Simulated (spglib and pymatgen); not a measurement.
Space group I-42m (No. 121); a = 9.873 Å, b = 9.873 Å, c = 10.056 Å, α = 90.00°, β = 90.00°, γ = 90.00°

```tsv
atom	site	symmetry	x	y	z
Ce	4e	2.mm	0.0000	0.0000	0.3532
Mg	2a	-42m	0.0000	0.0000	0.0000
Mg	8g	.2.	0.1758	0.5000	0.0000
Mg	8i	..m	0.2159	0.2159	0.0683
Mg	16j	1	0.0526	0.7000	0.1893
Ru	8i	..m	0.1654	0.1654	0.3346
```

Task: List all atoms of the conventional cell.

Result: 46 atoms, in fractional coordinates:

```json
[
 {"atom": "Ce", "x": "0.0000", "y": "0.0000", "z": "0.3532"},
 {"atom": "Ce", "x": "0.0000", "y": "0.0000", "z": "0.6468"},
 {"atom": "Ce", "x": "0.5000", "y": "0.5000", "z": "0.1468"},
 {"atom": "Ce", "x": "0.5000", "y": "0.5000", "z": "0.8532"},
 {"atom": "Mg", "x": "0.0000", "y": "0.0000", "z": "0.0000"},
 {"atom": "Mg", "x": "0.5000", "y": "0.5000", "z": "0.5000"},
 {"atom": "Mg", "x": "0.0000", "y": "0.3242", "z": "0.5000"},
 {"atom": "Mg", "x": "0.0000", "y": "0.6758", "z": "0.5000"},
 {"atom": "Mg", "x": "0.1758", "y": "0.5000", "z": "0.0000"},
 {"atom": "Mg", "x": "0.3242", "y": "0.0000", "z": "0.5000"},
 {"atom": "Mg", "x": "0.5000", "y": "0.1758", "z": "0.0000"},
 {"atom": "Mg", "x": "0.5000", "y": "0.8242", "z": "0.0000"},
 {"atom": "Mg", "x": "0.6758", "y": "0.0000", "z": "0.5000"},
 {"atom": "Mg", "x": "0.8242", "y": "0.5000", "z": "0.0000"},
 {"atom": "Mg", "x": "0.2159", "y": "0.2159", "z": "0.0683"},
 {"atom": "Mg", "x": "0.2159", "y": "0.7841", "z": "0.9317"},
 {"atom": "Mg", "x": "0.2841", "y": "0.2841", "z": "0.5683"},
 {"atom": "Mg", "x": "0.2841", "y": "0.7159", "z": "0.4317"},
 {"atom": "Mg", "x": "0.7159", "y": "0.2841", "z": "0.4317"},
 {"atom": "Mg", "x": "0.7159", "y": "0.7159", "z": "0.5683"},
 {"atom": "Mg", "x": "0.7841", "y": "0.2159", "z": "0.9317"},
 {"atom": "Mg", "x": "0.7841", "y": "0.7841", "z": "0.0683"},
 {"atom": "Mg", "x": "0.0526", "y": "0.3000", "z": "0.8107"},
 {"atom": "Mg", "x": "0.0526", "y": "0.7000", "z": "0.1893"},
 {"atom": "Mg", "x": "0.2000", "y": "0.4474", "z": "0.3107"},
 {"atom": "Mg", "x": "0.2000", "y": "0.5526", "z": "0.6893"},
 {"atom": "Mg", "x": "0.3000", "y": "0.0526", "z": "0.8107"},
 {"atom": "Mg", "x": "0.3000", "y": "0.9474", "z": "0.1893"},
 {"atom": "Mg", "x": "0.4474", "y": "0.2000", "z": "0.3107"},
 {"atom": "Mg", "x": "0.4474", "y": "0.8000", "z": "0.6893"},
 {"atom": "Mg", "x": "0.5526", "y": "0.2000", "z": "0.6893"},
 {"atom": "Mg", "x": "0.5526", "y": "0.8000", "z": "0.3107"},
 {"atom": "Mg", "x": "0.7000", "y": "0.0526", "z": "0.1893"},
 {"atom": "Mg", "x": "0.7000", "y": "0.9474", "z": "0.8107"},
 {"atom": "Mg", "x": "0.8000", "y": "0.4474", "z": "0.6893"},
 {"atom": "Mg", "x": "0.8000", "y": "0.5526", "z": "0.3107"},
 {"atom": "Mg", "x": "0.9474", "y": "0.3000", "z": "0.1893"},
 {"atom": "Mg", "x": "0.9474", "y": "0.7000", "z": "0.8107"},
 {"atom": "Ru", "x": "0.1654", "y": "0.1654", "z": "0.3346"},
 {"atom": "Ru", "x": "0.1654", "y": "0.8346", "z": "0.6654"},
 {"atom": "Ru", "x": "0.3346", "y": "0.3346", "z": "0.8346"},
 {"atom": "Ru", "x": "0.3346", "y": "0.6654", "z": "0.1654"},
 {"atom": "Ru", "x": "0.6654", "y": "0.3346", "z": "0.1654"},
 {"atom": "Ru", "x": "0.6654", "y": "0.6654", "z": "0.8346"},
 {"atom": "Ru", "x": "0.8346", "y": "0.1654", "z": "0.6654"},
 {"atom": "Ru", "x": "0.8346", "y": "0.8346", "z": "0.3346"}
]
```

Structure: Materials Project mp-1191224, relaxed with DFT. (spglib and pymatgen; tolerance 0.01 Å.)
